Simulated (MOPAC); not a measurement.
Input file for MOPAC: AM1 on C2H6O2 (SMILES OCCO), a point of a torsion scan.

```
AM1 1SCF PRECISE CHARGE=0 THREADS=1
C2H6O2

O      1.33176867 1    -0.65165833 1     0.24602216 1
C      0.54986737 1     0.48391680 1    -0.06935216 1
C     -0.86107662 1     0.01233993 1    -0.50470657 1
O     -1.00849332 1    -1.38130662 1    -0.47888589 1
H      2.20789740 1    -0.36447612 1     0.51695339 1
H      0.47046646 1     1.13979938 1     0.80680442 1
H      1.02171125 1     1.05024322 1    -0.88225126 1
H     -1.61560475 1     0.45163117 1     0.16043945 1
H     -1.06581791 1     0.36238672 1    -1.52464493 1
H     -0.16455927 1    -1.75080886 1    -0.18481515 1
```

It printed:

```
*******************************************************************************
 **                                                                           **
 **                              MOPAC v23.2.5                                **
 **                                                                           **
 *******************************************************************************
 ** MOPAC's Digital Object Identifier: https://doi.org/10.5281/zenodo.6511958 **
 **                                                                           **
 ** Please cite the open-source release paper for use of this MOPAC version:  **
 ** J. E. Moussa and J. J. P. Stewart (2026)                                  **
 ** MOPAC: An open-source semiempirical molecular orbital program             **
 ** J. Open Source Softw., 11(119), 8025, https://doi.org/10.21105/joss.08025 **
 *******************************************************************************

                              AM1 CALCULATION RESULTS

 *******************************************************************************
 *  AM1        - The AM1 Hamiltonian to be used
 *
 *
 *
 *                 CHARGE ON SYSTEM = 0
 *
 *
 *
 *  PRECISE    - TIGHTER CRITERIA TO BE USED
 *  1SCF       - DO 1 SCF AND THEN STOP
 *  THREADS=1  - MULTI-THREADING NOT USED
 *  T=         - A TIME OF 172800.0 SECONDS REQUESTED
 *  DUMP=N     - RESTART FILE WRITTEN EVERY 7200.0 SECONDS REQUESTED
 *******************************************************************************
AM1 1SCF PRECISE CHARGE=0 THREADS=1
 C2H6O2

   ATOM   CHEMICAL          X               Y               Z
  NUMBER   SYMBOL      (ANGSTROMS)     (ANGSTROMS)     (ANGSTROMS)

     1       O          1.33176867  *  -0.65165833  *   0.24602216  *
     2       C          0.54986737  *   0.48391680  *  -0.06935216  *
     3       C         -0.86107662  *   0.01233993  *  -0.50470657  *
     4       O         -1.00849332  *  -1.38130662  *  -0.47888589  *
     5       H          2.20789740  *  -0.36447612  *   0.51695339  *
     6       H          0.47046646  *   1.13979938  *   0.80680442  *
     7       H          1.02171125  *   1.05024322  *  -0.88225126  *
     8       H         -1.61560475  *   0.45163117  *   0.16043945  *
     9       H         -1.06581791  *   0.36238672  *  -1.52464493  *
    10       H         -0.16455927  *  -1.75080886  *  -0.18481515  *



          CARTESIAN COORDINATES

    NO.       ATOM           X           Y           Z

     1         O          1.3318     -0.6517      0.2460
     2         C          0.5499      0.4839     -0.0694
     3         C         -0.8611      0.0123     -0.5047
     4         O         -1.0085     -1.3813     -0.4789
     5         H          2.2079     -0.3645      0.5170
     6         H          0.4705      1.1398      0.8068
     7         H          1.0217      1.0502     -0.8823
     8         H         -1.6156      0.4516      0.1604
     9         H         -1.0658      0.3624     -1.5246
    10         H         -0.1646     -1.7508     -0.1848

  H: (AM1): M.J.S. DEWAR ET AL, J. AM. CHEM. SOC. 107 3902-3909 (1985)
  C: (AM1): M.J.S. DEWAR ET AL, J. AM. CHEM. SOC. 107 3902-3909 (1985)
  O: (AM1): M.J.S. DEWAR ET AL, J. AM. CHEM. SOC. 107 3902-3909 (1985)

           Empirical Formula: C2 H6 O2  =    10 atoms



      MOLECULAR POINT GROUP   :   Cs


      RHF CALCULATION, NO. OF DOUBLY OCCUPIED LEVELS = 13


 -------------------------------------------------------------------------------
 AM1 1SCF PRECISE CHARGE=0 THREADS=1
 C2H6O2



     1SCF WAS SPECIFIED, SO BFGS WAS NOT USED
     SCF FIELD WAS ACHIEVED


                              AM1 CALCULATION
                                                       MOPAC v23.2.5 Linux




          FINAL HEAT OF FORMATION =       -104.67634 KCAL/MOL =    -437.96580 KJ/MOL


          COSMO AREA              =         95.60 SQUARE ANGSTROMS
          COSMO VOLUME            =         77.88 CUBIC ANGSTROMS

          IONIZATION POTENTIAL    =         10.614547 EV
          HOMO LUMO ENERGIES (EV) =        -10.615  2.763
          NO. OF FILLED LEVELS    =         13
          MOLECULAR WEIGHT        =         62.0682         POINT GROUP:  Cs

          MOLECULAR DIMENSIONS (Angstroms)

            Atom       Atom       Distance
            H     9    H     5     3.92602
            H    10    H     7     3.11896
            H    10    H     8     1.74671


          SCF CALCULATIONS        =          1





   ATOM   CHEMICAL          X               Y               Z
  NUMBER   SYMBOL      (ANGSTROMS)     (ANGSTROMS)     (ANGSTROMS)

     1       O          1.33176867  *  -0.65165833  *   0.24602216  *
     2       C          0.54986737  *   0.48391680  *  -0.06935216  *
     3       C         -0.86107662  *   0.01233993  *  -0.50470657  *
     4       O         -1.00849332  *  -1.38130662  *  -0.47888589  *
     5       H          2.20789740  *  -0.36447612  *   0.51695339  *
     6       H          0.47046646  *   1.13979938  *   0.80680442  *
     7       H          1.02171125  *   1.05024322  *  -0.88225126  *
     8       H         -1.61560475  *   0.45163117  *   0.16043945  *
     9       H         -1.06581791  *   0.36238672  *  -1.52464493  *
    10       H         -0.16455927  *  -1.75080886  *  -0.18481515  *

                             CARTESIAN COORDINATES

   1    O        1.331768670    -0.651658330     0.246022160
   2    C        0.549867370     0.483916800    -0.069352160
   3    C       -0.861076620     0.012339930    -0.504706570
   4    O       -1.008493320    -1.381306620    -0.478885890
   5    H        2.207897400    -0.364476120     0.516953390
   6    H        0.470466460     1.139799380     0.806804420
   7    H        1.021711250     1.050243220    -0.882251260
   8    H       -1.615604750     0.451631170     0.160439450
   9    H       -1.065817910     0.362386720    -1.524644930
  10    H       -0.164559270    -1.750808860    -0.184815150


           Empirical Formula: C2 H6 O2  =    10 atoms



      MOLECULAR POINT GROUP   :   Cs


                  EIGENVALUES
 -39.46016 -36.81737 -30.07234 -23.67758 -19.21173 -17.77209 -16.93126 -15.05745
 -14.61565 -14.22496 -12.30992 -11.65951 -10.61455   2.76269   3.64790   3.69162
   3.95568   4.28687   4.62702   4.91550   5.77554   6.79736


              NET ATOMIC CHARGES AND DIPOLE CONTRIBUTIONS

  ATOM NO.   TYPE          CHARGE      No. of ELECS.   s-Pop       p-Pop
    1          O          -0.348986        6.3490     1.86161     4.48738
    2          C          -0.055137        4.0551     1.23289     2.82225
    3          C          -0.005330        4.0053     1.22258     2.78275
    4          O          -0.329862        6.3299     1.86807     4.46180
    5          H           0.221293        0.7787     0.77871
    6          H           0.067004        0.9330     0.93300
    7          H           0.067008        0.9330     0.93299
    8          H           0.076858        0.9231     0.92314
    9          H           0.076802        0.9232     0.92320
   10          H           0.230351        0.7696     0.76965
 DIPOLE           X         Y         Z       TOTAL
 POINT-CHG.     0.897     1.833     0.195     2.050
 HYBRID         1.086     0.524     0.326     1.250
 SUM            1.984     2.357     0.521     3.125


          ATOMIC ORBITAL ELECTRON POPULATIONS

     Atom    s        px        py        pz
    1  O   1.86161   1.27698   1.31350   1.89690
    2  C   1.23289   0.94102   0.88640   0.99483
    3  C   1.22258   0.92419   0.85314   1.00543
    4  O   1.86807   1.39015   1.16339   1.90825
    5  H   0.77871
    6  H   0.93300
    7  H   0.93299
    8  H   0.92314
    9  H   0.92320
   10  H   0.76965

 **********************
 *                    *
 * JOB ENDED NORMALLY *
 *                    *
 **********************




 == MOPAC DONE ==
```

The run finished.

Cost: roughly 0.020 core-seconds.
